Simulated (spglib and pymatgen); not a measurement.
In2Si(AgSe3)2 structure problem

In$_{2}$Si(AgSe$_{3}$)$_{2}$: monoclinic, a = 12.9508 Å, b = 7.5973 Å, c = 12.8307 Å, α = 90.00°, β = 109.54°, γ = 90.00°.

### Question
Compute d for (-2 1 2) and (2 -2 1) and their interplanar angle.

### Answer
d(-2 1 2) = 4.327 Å, d(2 -2 1) = 2.987 Å, angle between normals 124.0°; both lie in the zone [562].

### Question
Compute d for (1 -2 2) and (132) and their interplanar angle.

### Answer
d(1 -2 2) = 2.982 Å, d(132) = 2.241 Å, angle between normals 114.0°; both lie in the zone [-2 0 1].

### Question
Compute d for (0 -2 3) and (230) and their interplanar angle.

### Answer
d(0 -2 3) = 2.764 Å, d(230) = 2.339 Å, angle between normals 125.7°; both lie in the zone [-9 6 4].

Coordinates from mp-640614 of the Materials Project (computed, not measured). Analysis: spglib and pymatgen, 0.01 Å.
